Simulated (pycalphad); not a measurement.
## Effect of Zn content in Cu-Zn

CALPHAD calculation (pycalphad, COST 507 light-alloy database (1999)), 1 atm. No gas phase is included, though pure Zn would boil below 1357 K. The data set is of 1999 and partly superseded. Amounts are mole fractions of atoms. Diffusion is slow at the low end, where real alloys seldom reach equilibrium.

```json
[
 {"alloy": "Cu-0.1132Zn (wt.%)", "liquidus (K)": "1357", "first solid": "fcc", "solidus (K)": "1357", "phases at 530 K": "fcc 1.00"},
 {"alloy": "Cu-0.1749Zn (wt.%)", "liquidus (K)": "1357", "first solid": "fcc", "solidus (K)": "1357", "phases at 530 K": "fcc 1.00"},
 {"alloy": "Cu-0.2366Zn (wt.%)", "liquidus (K)": "1357", "first solid": "fcc", "solidus (K)": "1357", "phases at 530 K": "fcc 1.00"},
 {"alloy": "Cu-0.9463Zn (wt.%)", "liquidus (K)": "1355", "first solid": "fcc", "solidus (K)": "1353", "phases at 530 K": "fcc 1.00"}
]
```
